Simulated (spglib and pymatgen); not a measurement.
**MgAlB4 in P6/mmm**

Space group P6/mmm (No. 191); a = b = 3.027 Å, c = 6.722 Å, α = β = 90.00°, γ = 120.00°

| atom | site | symmetry | x | y | z |
|---|---|---|---|---|---|
| Mg | 1b | 6/mmm | 0.0000 | 0.0000 | 0.5000 |
| Al | 1a | 6/mmm | 0.0000 | 0.0000 | 0.0000 |
| B | 4h | 3m. | 0.3333 | 0.6667 | 0.2337 |

The cell is strained by -2 % along [001]; perpendicular directions and fractional coordinates are kept.

Q: Give the symmetry of the changed crystal and its independent sites.

A: Hexagonal, point group 6/mmm (order 24, from 24), Pearson symbol hP6. (No energy is implied.) Sites in one of the equivalent settings:

Space group P6/mmm (No. 191); a = b = 3.0273 Å, c = 6.5875 Å, α = β = 90.00°, γ = 120.00°

```csv
atom,site,symmetry,x,y,z
Mg,1b,6/mmm,0.0000,0.0000,0.5000
Al,1a,6/mmm,0.0000,0.0000,0.0000
B,4h,3m.,0.3333,0.6667,0.2337
```

Coordinates from mp-1207086 of the Materials Project (computed, not measured). (spglib and pymatgen; tolerance 0.01 Å.)
